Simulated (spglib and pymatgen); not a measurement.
## NdSi₃Os: a form to analyse

The cell below is in an arbitrary setting: basis, origin, orientation and order of atoms are not standard.

```
CELL_PARAMETERS angstrom
     -2.12133     2.12133    -4.97004
      2.12133     2.12133   -14.91011
      2.12133    -6.36399     4.97004
ATOMIC_POSITIONS crystal
  Nd 0.97773 0.64548 0.71180
  Nd 0.97773 0.14548 0.21180
  Os 0.32094 0.81708 0.88340
  Os 0.32094 0.31708 0.38340
  Si 0.71521 0.26422 0.83054
  Si 0.55622 0.43472 0.50104
  Si 0.21521 0.51422 0.08054
  Si 0.55622 0.93472 0.00104
  Si 0.21521 0.01422 0.58054
  Si 0.71521 0.76422 0.33054
```

**Question.** Find the space group, the conventional cell and the occupied Wyckoff positions.

**Answer.** Tetragonal, point group 4mm, Pearson symbol tI10; the primitive cell holds 5 atoms. Sites, in one of the equivalent choices of origin:

Space group I4mm (No. 107); a = 4.2427 Å, b = 4.2427 Å, c = 9.9401 Å, α = 90.00°, β = 90.00°, γ = 90.00°

```json
[
 {"atom": "Nd", "site": "2a", "symmetry": "4mm", "x": "0.0000", "y": "0.0000", "z": "0.9981"},
 {"atom": "Si", "site": "2a", "symmetry": "4mm", "x": "0.0000", "y": "0.0000", "z": "0.4196"},
 {"atom": "Si", "site": "4b", "symmetry": "2mm.", "x": "0.0000", "y": "0.5000", "z": "0.2607"},
 {"atom": "Os", "site": "2a", "symmetry": "4mm", "x": "0.0000", "y": "0.0000", "z": "0.6549"}
]
```

The structure is the DFT-relaxed one (GGA, GGA+U or r2SCAN) of Materials Project entry mp-1068775. (spglib and pymatgen; tolerance 0.01 Å.)
